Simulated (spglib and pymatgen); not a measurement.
Film: TbMn12, I4/mmm (No. 139), a = b = 8.3458 Å, c = 4.6380 Å, α = β = γ = 90.00°.

Substrate: InP, F-43m (No. 216), a = b = c = 5.9039 Å, α = β = γ = 90.00°; face (111).

**Question.** How well do low-index faces of TbMn12 match InP (111)? Give a small common cell within about 3 % in length and 1 % in angle.

**Answer.** This is not unique; one that fits is lattice matching after Zur and McGill, cells up to 250 Å², about 3 % in length and 1 % in angle, strain as put on the film; geometry alone, chemistry at the interface ignored.

| film face | film meshes | substrate meshes | area (Å²) | side 1 (Å) | side 2 (Å) | angle (°) | strain 1 (%) | strain 2 (%) |
|---|---|---|---|---|---|---|---|---|
| (001) | none | – | – | – | – | – | – | – |
| (100) | none | – | – | – | – | – | – | – |
| (110) | none | – | – | – | – | – | – | – |
| (101) | 3 | 8 | 120.7 | 8.35 | 15.05 | 73.9 | +0.0 | +0.9 |

InP: The structure is the DFT-relaxed one (GGA, GGA+U or r2SCAN) of Materials Project entry mp-20351.

Coordinates from mp-972084 of the Materials Project (computed, not measured). By spglib and pymatgen, symprec 0.01 Å.
